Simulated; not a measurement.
H$_{2}$Cl$_{2}$NTi (SMILES [NH2][Ti]([Cl])[Cl]), doublet, geometry from GFN2-xTB (such geometries of metal compounds can be far from the true shape) (the multiplicity is a formal guess). Base run: the program with PBE0/cc-pVDZ.

Input for the program:
Input for the program:
```yaml
crystal:
  periodic: [false, false, false]
  atoms:
    - {symbol: Ti, position_ang: [0.25327371, -0.08235133, 0.18967728]}
    - {symbol: Cl, position_ang: [-1.19032260, -1.49863929, -0.46810774]}
    - {symbol: Cl, position_ang: [-0.07407923, 1.90975647, -0.47880577]}
    - {symbol: N, position_ang: [1.66559035, -0.54156265, 1.24736453]}
    - {symbol: H, position_ang: [2.38841877, 0.09029330, 1.59407986]}
    - {symbol: H, position_ang: [1.87525834, -1.47661754, 1.59899797]}
basis:
  gaussian:
    orbitals: cc-pVDZ
hamiltonian:
  xc: pbe0
magnetization: {spin_polarized: true, initial_magnetization: 1}
```

The base run was repeated with changes; each row names its change, and settings that it needs were set with it.

| change | basis functions | E (Eh) |
|---|---|---|
| base | 103 | -1825.44413 |
| basis = ANO-RCC-VDZP; relativity = spin-free X2C; nucleus = Gaussian | 94 | -1832.71301 |
| basis = jorge-DZP-DKH; relativity = spin-free X2C | 116 | -1832.66132 |
| basis = jorge-DZP-DKH; relativity = none | 116 | -1824.11809 |
| basis = ANO-RCC-VDZP; relativity = spin-free X2C | 94 | -1832.71586 |
| basis = jorge-DZP-DKH; relativity = spin-free X2C; nucleus = Gaussian | 116 | -1832.65862 |
| basis = x2c-SVPall; relativity = none | 96 | -1823.64456 |
| basis = x2c-SVPall; relativity = spin-free X2C; nucleus = Gaussian | 96 | -1832.15298 |
| basis = ANO-RCC-VDZP; relativity = none | 94 | -1823.04343 |
| basis = x2c-SVPall; relativity = spin-free X2C | 96 | -1832.15541 |

Absolute energies of different levels of theory aren't comparable as measures of quality.

The program warned in this series: the basis is contracted for relativity, which the run leaves out.

Basis sets contracted for a relativistic Hamiltonian are a mismatch without it, so the rows without relativity aren't non-relativistic limits. No row has spin-orbit coupling; sets with core potentials leave out the core electrons.
